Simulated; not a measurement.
Density of states of SrO (Pm-3m, 2 atoms in the cell).

```xyz
2
Lattice="3.0017 0.0000 0.0000 0.0000 3.0017 0.0000 0.0000 0.0000 3.0017" Properties=species:S:1:pos:R:3 pbc="T T T"
Sr     0.0000     0.0000     0.0000
O      1.5008     1.5008     1.5008
```

Method of the run: PBE (plane waves, PAW).

SCF settings: basis.ecutwfc = 30.9 Ry; kpoints.mp_grid.grid = 11 11 11; hamiltonian.xc = pbe; hamiltonian.pseudopotentials = {kind: paw} (the program's default PAW files); scf.occupations.method = methfessel_paxton; scf.occupations.width = 0.0037 Ry. Keys of the DOS step: output.dos.nscf_kmesh.grid = 17 17 17.

The starting cell was generated: these elements placed on a structure prototype, without a prior relaxation; it need not be a known phase or ordering of this composition. Its lattice was rescaled by a random factor within 2.5 % of one.

Total DOS (both spins), as means of the tabulated values in each energy bin; the zero is the program's Fermi level or highest filled level, and the curve is cut to this window:

(E (eV), states/eV/cell): (-7.75, 0.00); (-7.25, 0.00); (-6.75, 0.00); (-6.25, 0.00); (-5.75, 0.00); (-5.25, 0.00); (-4.75, 0.07); (-4.25, 0.63); (-3.75, 1.49); (-3.25, 2.66); (-2.75, 1.91); (-2.25, 2.17); (-1.75, 3.01); (-1.25, 0.06); (-0.75, 0.00); (-0.25, 0.00); (0.25, 0.00); (0.75, 0.00); (1.25, 0.01); (1.75, 0.13); (2.25, 0.26); (2.75, 0.48); (3.25, 0.72)

The gap on the SCF mesh is 2.76 eV.

Keys are those of the program.
